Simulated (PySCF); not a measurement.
Gas-phase reaction: 4 BH2F ⇌ 2 B + 2 BHF2 + 3 H2

Energies from PySCF, thermal terms from the rigid-rotor harmonic-oscillator model, ideal gas at 1 bar. † marks an energy on the PBE0/def2-TZVP geometry and frequencies. MP2 and CCSD(T) freeze the core. Open shells (unrestricted): B (multiplicity 2, electronic degeneracy 6); the rest are closed-shell singlets. Spin-orbit splitting is ignored; it lowers the true energy and changes the entropy of B. BH2F: computed as isolated molecules; such fragments, hydroxides, amides, oligomers or adducts are transient or little studied in the gas. MP2 isn't extrapolated to the basis-set limit; its ΔH°(298 K) is 945.6 kJ in def2-SVP and 930.0 kJ in def2-TZVPP. CCSD(T) isn't extrapolated to the basis-set limit; its ΔH°(298 K) is 898.2 kJ in def2-SVP and 881.2 kJ in def2-TZVPP. The harmonic model lacks anharmonicity and excited electronic states, which grow with temperature; levels with a mode under 35 cm⁻¹ are left out.

ΔH° and ΔS° at 298 K: BLYP/def2-TZVP† 912 kJ, 297 J/K; CCSD(T)/def2-TZVPP† 881 kJ, 297 J/K; M06-2X/def2-TZVP† 937 kJ, 297 J/K; MP2/def2-SVP† 946 kJ, 297 J/K.

With the heat capacities included, give log10 K (1 bar) at 600, 800, 1200, 1400, 1800 K from BLYP/def2-TZVP†, CCSD(T)/def2-TZVPP†, M06-2X/def2-TZVP†, MP2/def2-SVP†.


```
T (K)  BLYP/def2-TZVP†  CCSD(T)/def2-TZVPP†  M06-2X/def2-TZVP†  MP2/def2-SVP†
-----  ---------------  -------------------  -----------------  -------------
600              -63.3                -60.6              -65.5          -66.2
800              -43.0                -41.0              -44.7          -45.2
1200             -22.7                -21.3              -23.8          -24.1
1400             -16.8                -15.7              -17.8          -18.1
1800              -9.1                 -8.2               -9.8          -10.1
```
